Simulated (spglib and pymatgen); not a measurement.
PrSbO4 in P2₁/c

```cif
data_O16Pr4Sb4
_chemical_formula_sum 'Pr4 Sb4 O16'
_space_group_name_H-M_alt 'P21/c'
_space_group_IT_number 14
_space_group_name_Hall '-P 2ybc'
_cell_length_a 5.34936
_cell_length_b 5.06170
_cell_length_c 13.43223
_cell_angle_alpha 90.000
_cell_angle_beta 108.549
_cell_angle_gamma 90.000
loop_
_space_group_symop_operation_xyz
  'x, y, z'
  '-x, -y, -z'
  '-x, y+1/2, -z+1/2'
  'x, -y+1/2, z+1/2'
loop_
_atom_site_label
_atom_site_type_symbol
_atom_site_symmetry_multiplicity
_atom_site_Wyckoff_symbol
_atom_site_fract_x
_atom_site_fract_y
_atom_site_fract_z
_atom_site_occupancy
Pr1 Pr 4 e 0.65228 0.31206 0.16323 1
Sb1 Sb 4 e 0.08394 0.75206 0.07027 1
O1 O 4 e 0.24601 0.43576 0.02440 1
O2 O 4 e 0.01507 0.59956 0.19037 1
O3 O 4 e 0.86520 0.07354 0.05796 1
O4 O 4 e 0.57928 0.37522 0.33360 1
```

Q: How many optical modes are there at Γ, of which symmetry, and which show in IR and Raman spectra?

A: Point group 2/m, 24 atoms in the primitive cell, 72 modes. Γ = 18Ag + 18Bg + 18Au + 18Bu. Acoustic: Au + 2Bu. IR active: 17Au + 16Bu. Raman active: 18Ag + 18Bg. Silent: none. (Labels as in phonopy's character tables, standard setting.)

Structure: Materials Project mp-1205344, relaxed with DFT. Analysis: spglib and pymatgen, 0.01 Å.
